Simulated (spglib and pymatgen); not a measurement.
## Sr₂SnSe₃F₂ in Pnma

Space group Pnma (No. 62); a = 6.198 Å, b = 19.736 Å, c = 6.192 Å, α = β = γ = 90.00°

```csv
atom,site,symmetry,x,y,z
Sr,8d,1,0.2458,0.5695,0.4953
Sn,4c,.m.,0.1461,0.2500,0.5804
Se,8d,1,0.2572,0.1306,0.4874
Se,4c,.m.,0.2335,0.2500,0.9928
F,8d,1,0.4987,0.0007,0.2533
```

All Se atoms are moved by 0.15 Å along [100], the rest is kept.

### Question
Which space group has the crystal after this change?

### Answer
Orthorhombic, point group mm2 (order 4, from 8), Pearson symbol oP32. Sites in one of the equivalent settings:

Space group Pmc2₁ (No. 26); a = 19.7356 Å, b = 6.1925 Å, c = 6.1984 Å, α = 90.00°, β = 90.00°, γ = 90.00°

```
atom  site  symmetry       x       y       z
----  ----  --------  ------  ------  ------
Sr      4c         1  0.1805  0.7453  0.2542
Sr      4c         1  0.3195  0.2453  0.2458
Sn      2a       m..  0.0000  0.3304  0.1461
Sn      2b       m..  0.5000  0.1696  0.8539
Se      4c         1  0.1194  0.2374  0.2814
Se      4c         1  0.3806  0.7374  0.2670
Se      2a       m..  0.0000  0.7428  0.2577
Se      2b       m..  0.5000  0.2428  0.2907
F       4c         1  0.2493  0.0033  0.4987
F       4c         1  0.2507  0.5033  0.0013
```

Coordinates from mp-17057 of the Materials Project (computed, not measured). Worked out with spglib and pymatgen to 0.01 Å.
